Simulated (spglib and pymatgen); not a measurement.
Space group Cmcm (No. 63); a = 4.0942 Å, b = 9.5511 Å, c = 6.9554 Å, α = 90.00°, β = 90.00°, γ = 90.00°

| atom | site | symmetry | x | y | z |
|---|---|---|---|---|---|
| Yb | 4c | m2m | 0.0000 | 0.5670 | 0.2500 |
| Ga | 8f | m.. | 0.0000 | 0.1473 | 0.5541 |
| Ni | 4c | m2m | 0.0000 | 0.2880 | 0.2500 |

### Question
Describe the stacking of atomic layers parallel to (100) and the surface mesh of an ideal cut.

### Answer
Surface mesh 6.955 Å × 9.551 Å, angle 90.0°, area 66.43 Å². The stacking repeats (up to a lateral shift) every 2.047 Å. Layers (atoms within 0.1 Å grouped), per mesh:

```csv
layer,height (Å),atoms,gap to next (Å)
1,0.00,Ga4 Ni2 Yb2,2.05
```

Coordinates from mp-1078497 of the Materials Project (computed, not measured). Worked out with spglib and pymatgen to 0.01 Å.
